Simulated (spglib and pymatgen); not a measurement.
A powder of Nd$_{3}$MnGaS$_{7}$ is hexagonal.

Simulated powder pattern, Cu Kα, λ = 1.54184 Å (kinematic, ideal powder, no thermal factors, no anomalous dispersion; the 18 strongest lines at most, above 1 %, up to 2θ = 90°):

| 2θ (°) | I/Imax (%) |
|---|---|
| 17.81 | 22 |
| 20.34 | 15 |
| 22.94 | 28 |
| 25.14 | 100 |
| 27.02 | 30 |
| 29.46 | 18 |
| 34.18 | 33 |
| 34.53 | 19 |
| 35.62 | 36 |
| 36.07 | 42 |
| 37.13 | 21 |
| 40.10 | 31 |
| 40.40 | 28 |
| 47.83 | 14 |
| 48.09 | 15 |
| 49.71 | 17 |
| 50.19 | 24 |
| 72.71 | 13 |

Task: What lattice and cell parameters give these lines?

Result: Centring P, a = 10.0814 Å, b = 10.0814 Å, c = 6.0630 Å, α = 90.00°, β = 90.00°, γ = 120.00°. Lines: 17.81° (1 0 -1 1), 20.34° (2 0 -2 0), 22.94° (1 1 -2 1), 25.14° (2 0 -2 1), 27.02° (1 2 -3 0)+(2 1 -3 0), 29.46° (0002), 34.18° (3 0 -3 1), 34.53° (1 1 -2 2), 35.62° (2 2 -4 0), 36.07° (2 0 -2 2), 37.13° (1 3 -4 0)+(3 1 -4 0), 40.10° (3 1 -4 1)+(1 3 -4 1), 40.40° (1 2 -3 2)+(2 1 -3 2), 47.83° (3 2 -5 1)+(2 3 -5 1), 48.09° (3 1 -4 2)+(1 3 -4 2), 49.71° (2 0 -2 3), 50.19° (1 4 -5 1)+(4 1 -5 1), 72.71° (6 1 -7 1)+(1 6 -7 1). The structure behind the pattern has space group P6₃ (No. 173); the lines alone need not fix it.

Coordinates from mp-1190807 of the Materials Project (computed, not measured). Worked out with spglib and pymatgen to 0.01 Å.
